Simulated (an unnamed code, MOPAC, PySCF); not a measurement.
Quantity: isomer energy relative to the lowest isomer of its set, in kcal/mol, for 9 gas-phase cases. Each level is set beside frozen-core CCSD(T)/cc-pVQZ (unnamed code) at the same geometry; that level has limits of its own, so these are differences and not errors against nature. The cases were drawn at random from main-group species without core potentials whose T1 diagnostic is under 0.02 (0.04 for open shells) and whose DFT solution showed no instability where it was tested. HF, MP2 and DFT values come from PySCF or the unnamed code, semi-empirical ones (differences of heats of formation) from MOPAC.

```
case                                                      reference level  PBE-D3(BJ)/def2-TZVP
--------------------------------------------------------  ---------------  --------------------
`[H]/N=C/C=N/[H]` (N–C–C–N torsion 180°) against `CNC#N`             6.53                  6.21
`B=C=[SiH2]` against `B1C=[SiH]1`                                    9.99                  12.1
`[H]/N=C/N=C` (C–N–C–N torsion 52°) against `CNC#N`                  11.2                  9.32
`N=C=CN` against `CNC#N`                                             22.9                  17.3
`NC#CN` against `CNC#N`                                              32.8                  28.7
`CN=C=N` against `CNC#N`                                             4.00                 -3.10
`B1=C[SiH2]1` against `B1C=[SiH]1`                                   20.9                  24.2
`O=C=CO` against `O=CC=O` (O–C–C–O torsion 180°)                     15.2                  11.6
`O=C1CO1` against `O=CC=O` (O–C–C–O torsion 180°)                    9.45                  3.35
```

**Question.** How far do PBE and the other levels lie from the reference level over this set, and where does PBE do worst and best?

**Answer.** 
```csv
level,cases,mean signed difference,mean absolute difference,largest
PBE-D3(BJ)/def2-TZVP,9,-2.60,3.79,-7.09
r2SCAN-D4/def2-TZVP,7,-3.21,3.33,-6.65
frozen-core MP2/cc-pVQZ,9,+0.53,1.62,+3.76
B3LYP/3-21G,9,+4.58,6.19,+14.7
B3LYP/6-311+G**,9,-1.17,2.22,-3.64
B3LYP/6-31G*,9,+1.20,2.78,+5.01
BP86/6-31G*,9,-0.23,3.00,-6.27
M06-2X/6-31G*,9,+2.40,3.17,+4.89
PBE/6-31G*,9,-0.13,3.40,-6.74
SVWN5/6-31G*,9,-1.66,4.93,-11.8
frozen-core MP2/6-31G*,9,+4.86,5.17,+10.8
HF/3-21G,9,+8.27,10.8,+18.8
HF/6-31G*,9,+5.49,6.24,+9.71
HF/STO-3G,9,+19.1,19.3,+29.8
HF/cc-pVQZ,9,+2.28,3.48,+6.67
AM1,9,+4.75,12.0,+37.5
PM3,9,+3.89,10.6,+30.2
PM6,9,-5.53,11.7,-35.4
PM7,9,+0.02,5.67,+10.5
```
PBE-D3(BJ)/def2-TZVP lies farthest off for `CN=C=N` against `CNC#N` (-7.09 kcal/mol); `O=C1CO1` against `O=CC=O` (O–C–C–O torsion 180°) (-6.10 kcal/mol); `N=C=CN` against `CNC#N` (-5.63 kcal/mol). It lies closest for `[H]/N=C/C=N/[H]` (N–C–C–N torsion 180°) against `CNC#N` (-0.32 kcal/mol); `[H]/N=C/N=C` (C–N–C–N torsion 52°) against `CNC#N` (-1.85 kcal/mol); `B=C=[SiH2]` against `B1C=[SiH]1` (+2.11 kcal/mol).
